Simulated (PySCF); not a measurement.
Gas-phase reaction: 2 F + 4 HBO₂ → 2 BF(OH)₂ + B₂O₂ + 2 O

Computed with PySCF and rigid-rotor harmonic-oscillator thermochemistry at 1 bar. † marks an energy on the PBE0/def2-TZVP geometry and frequencies; other levels use their own. CCSD(T) freezes the core. 6-31G* has spherical d functions here. Open shells (unrestricted): F (multiplicity 2), O (multiplicity 3); the rest are closed-shell singlets. Spin-orbit splitting is ignored; it lowers the true energy and changes the entropy of F, O. BF(OH)₂: computed as isolated molecules; such fragments, hydroxides, amides, oligomers or adducts are transient or little studied in the gas. CCSD(T) isn't extrapolated to the basis-set limit. Warning, large T1 diagnostic: B₂O₂ (CCSD(T)/def2-SVP†).

HF/6-31G* gives ΔH°(298 K) = -221 kJ.

What do CCSD(T)/def2-SVP†, PBE0/def2-SVP†, PBE0/def2-TZVP give?

CCSD(T)/def2-SVP†: -60 kJ; PBE0/def2-SVP†: -43 kJ; PBE0/def2-TZVP: -26 kJ. For scale, ΔH°(298 K) is -221 kJ at this level, -18 kJ at ωB97M-V/def2-TZVP†, and runs from -221 to 919 kJ over the 20 levels computed († marks an energy on the PBE0/def2-TZVP geometry).
